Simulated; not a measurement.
A self-consistent single point of Mg₆VSi (Amm2, 8 atoms in the cell) with the unnamed code.

Computed with PBEsol, harder PAW files (source: dft) made with PBE (plane waves; the unnamed code).

```
Mg6VSi
1.0
    5.07733     0.00000     0.00000
    0.00000     3.01980     5.51264
    0.00000    -3.01980     5.51264
Mg V Si
6 1 1
Direct
  0.50000   0.66745   0.16881
  0.50000   0.16881   0.66745
  0.00000   0.83800   0.33160
  0.00000   0.33160   0.83800
  0.00000   0.32756   0.32756
  0.00000   0.82961   0.82961
  0.50000   0.16906   0.16906
  0.50000   0.66792   0.66792
```
Moments meant for the start (each program seeds them in its own way; μB, in the order of the atoms Mg Mg Mg Mg Mg Mg V Si): 0.0 0.0 0.0 0.0 0.0 0.0 2.0 0.0.

Reference input (self-consistent single point, DFT, PBEsol, plane waves, harder PAW files (source: dft) made with PBE): basis.ecutwfc = 840 eV; kpoints.mp_grid.grid = 5 4 4; hamiltonian.xc = pbesol; hamiltonian.pseudopotentials = {kind: paw, source: dft}; magnetization.spin_polarized = true; scf.occupations.method = fermi_dirac; scf.occupations.width = 0.1 eV. This run's input differs from it in these lines:

Input for the unnamed code:
```diff
@@ -25,3 +25,3 @@
 scf:
-  occupations: { method: fermi_dirac, width: 0.1 }
+  occupations: { method: cold, width: 0.3 }
 output:
```

Output, abridged:

```
SCF iter   1: F=—  HF=-14978.113205 eV  |F-HF|=—  |Δ(HF+E_count)|=         —  Δρ=3.36e-2 (↑3.36e-2 ↓8.85e-3)  dr2=6.52e0  dr2_m=4.15e-1  M=2.830 μB ∫|m|=3.119 μB  β_m=0.30  ethr=3.10e-3  ⟨swp⟩=8.0  Hψ=7980  notcnv=0
Mixer restart at iter 1: flushing history
all-band conjugate gradients solve this SCF's bands
preconditioner: auto → Kerker (q_TF=auto, 2.393 Å⁻¹)
spin=Collinear: Kerker preconditioning applied to the charge; magnetization (m = ρ↑ − ρ↓) channel mixes plain (no charge-response kernel on spin).
   [... lines left out ...]
SCF iter  13: F=—  HF=-14977.661179 eV  |F-HF|=—  |Δ(HF+E_count)|=   3.11e-7  S|Δr|=    0.00e0  Δρ=1.02e-5 (↑1.02e-5 ↓3.85e-6)  dr2=1.83e-7  dr2_m=4.62e-8  M=3.106 μB ∫|m|=3.457 μB  β_m=0.93  ethr=1.56e-9  ⟨swp⟩=2.0  Hψ=2889  notcnv=0  defer=59
SCF iter  14: F=-14977.661179 eV  HF=-14977.661179 eV  |F-HF|=5.72e-9  |Δ(HF+E_count)|=   1.50e-8  S|Δr|=    0.00e0  Δρ=1.64e-6 (↑1.64e-6 ↓6.08e-7)  dr2=8.61e-9  dr2_m=9.93e-10  M=3.106 μB ∫|m|=3.458 μB  ethr=1.30e-10  ⟨swp⟩=12.4  Hψ=8593  notcnv=0
SCF 1 converged in 14 iterations: F = -14977.661179 eV  dr2 = 8.61e-9
Stability not checked (fill_not_monotonic)
Magnetization: 3.1062 μB (40.0531 up, 36.9469 down)
Absolute magnetization: 3.4582 μB (∫|ρ↑−ρ↓|, with the PAW one-centre terms)
Spin contamination: 0.2561 ħ² per cell (⟨S²⟩ above its minimum at these occupations)
Per-site moments (μB) at R_I (Å): [(-0.012620778047768512, 1.2422792844000001), (-0.012620778047769258, 1.2422792844000001), (0.033702010929866105, 1.2297229560000003), (0.033702010929865966, 1.2297229560000003), (0.02554570903329666, [...]
Free energy (F): -14977.661179 eV
Internal energy: -14977.659116 eV  (E = F + TS)
   [... lines left out ...]
Fermi energy:    6.639111 eV
   [... lines left out ...]
  atom   8  Si     0.00000000    -0.00000000     0.01691155
--- Stress (GPa, compression-positive) ---
       -3.706394      -0.000000      -0.000000
       -0.000000      -3.712238      -0.000000
       -0.000000      -0.000000      -3.893877
  P = ⅓ Tr σ = -3.7708 GPa (-37.708 kbar)
  The stress holds the Pulay correction. Without it, at fixed plane waves, as pw.x and ABINIT print it: P = -3.7750 GPa
```

The run converged in 14 iterations. Against the reference run the free energy goes up by 10.6 meV/atom, the pressure hardly changes (-3.73 to -3.77 GPa), the largest force moves little (0.086 to 0.088 eV/Å) and the size of the net moment moves little (0.38 to 0.39 μB/atom).

The starting cell comes from a database of computed structures (which also holds hypothetical and non-ambient phases and stackings), without a prior relaxation at this level. Its lattice was rescaled by a random factor within 2.5 % of one. With one magnetic atom in the cell only a parallel order is possible. With a pressure of about -4 GPa the cell is away from its equilibrium volume at this level. The unnamed code's pressure includes its estimate of the finite-basis (Pulay) stress.

Cost on one core of a shared machine: roughly 2 min.
